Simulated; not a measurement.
Pulling on the Mg1–I3 bond in FIMg (SMILES [F][Mg][I]) (multiplicity 1 held, fragments rigid). Energies count from the point at 2.532 Å.
Geometry at that point (charge 0, multiplicity 1):
```xyz
3

Mg     0.0000     0.0000    -1.6006
F      0.0000     0.0000    -3.3514
I      0.0000     0.0000     0.9315
```

Signs of static correlation in def2-SVPD, with CASSCF(6,4), from runs.

```
R (Å)  T1 of restricted CCSD  ⟨S²⟩ of UHF  largest double amplitude of restricted CCSD  weight of the CASSCF reference in MRCISD  CASSCF natural occupations
-----  ---------------------  -----------  -------------------------------------------  ----------------------------------------  --------------------------
2.026                  0.014        0.000                                        0.033                                     0.912         2.00 2.00 1.99 0.01
2.279                  0.015        0.000                                        0.033                                     0.911         2.00 2.00 1.99 0.01
2.532                  0.015        0.000                                        0.034                                     0.910         2.00 2.00 1.99 0.02
2.785                  0.016        0.000                                        0.034                                     0.909         2.00 2.00 1.98 0.02
3.039                  0.016        0.000                                        0.050                                     0.909         2.00 2.00 1.97 0.03
3.418                  0.019        0.000                                        0.084                                     0.909         2.00 2.00 1.94 0.06
3.798                  0.023        0.366                                          ___                                     0.909         2.00 2.00 1.89 0.12
4.431                  0.043        0.875                                        0.231                                     0.912         2.00 2.00 1.66 0.34
5.064                  0.082        0.980                                        0.447                                     0.914         2.00 2.00 1.36 0.64
5.824                  0.132        1.003                                          ___                                     0.914         2.00 2.00 1.14 0.86
6.837                  0.157        1.007                                        1.088                                     0.915         2.00 2.00 1.00 1.00
8.103                  0.155        1.007                                        1.153                                     0.915         2.00 2.00 1.00 1.00
```

### Question
Some entries are withheld; supply them.

### Answer

- 3.798, largest double amplitude of restricted CCSD: 0.125
- 5.824, largest double amplitude of restricted CCSD: 0.812

Doubts at one or more of the structures used: active orbitals that take no part (SC-NEVPT2 on CASSCF(6,4)/def2-SVPD); a restricted determinant that unrestricted orbitals would lower (R-CCSD(T)/def2-SVPD); other coupled-cluster roots lie near (R-CCSD(T)/def2-SVPD); T1 above 0.05 (R-CCSD(T)/def2-SVPD, U-CCSD(T)/def2-SVPD); a spin-contaminated determinant (U-CCSD(T)/def2-SVPD); the program's own flag: other amplitudes (U-CCSD(T)/def2-SVPD).
